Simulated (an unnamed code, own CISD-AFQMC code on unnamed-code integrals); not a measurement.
H4AlSi, SMILES `[AlH-][SiH3]` (excited triplet) (charge -1, multiplicity 3). This triplet is an excited state, 0.61 eV above the relaxed singlet at the level frozen-core CCSD(T)/aug-cc-pVTZ // B3LYP-D3(BJ)/def2-TZVPD (unnamed code).

Z-matrix (Å, degrees):
```
Si
H 1 1.5038
H 1 1.5129 2 102.30
H 1 1.5130 2 102.26 3 103.96
Al 1 2.4559 2 111.26 4 127.99
H 5 1.6239 1 119.74 2 179.78
```
Charge -1, spin multiplicity 3.

Frozen-core correlation energies in aug-cc-pVDZ at a geometry from B3LYP-D3(BJ)/def2-TZVPD, on an HF energy of -533.14313 Ha (<S^2> = 2.01). Wave-function levels are from the unnamed code, the walk from an own CISD-AFQMC code on the unnamed code integrals (time step 0.005/Ha, trial state from CCSD amplitudes, largest double 0.03).

| level | correlation energy (mHa) |
|---|---|
| MP2 | -174.5 |
| CCSD | -218.2 |
| CCSD(T) | -224.9 |

### Question
What correlation energy does phaseless AFQMC give, and where does it lie among these levels?

### Answer
-226.4 ± 0.2 mHa (one standard error). AFQMC minus each level: MP2 -51.9 mHa, CCSD -8.1 mHa, CCSD(T) -1.5 mHa.
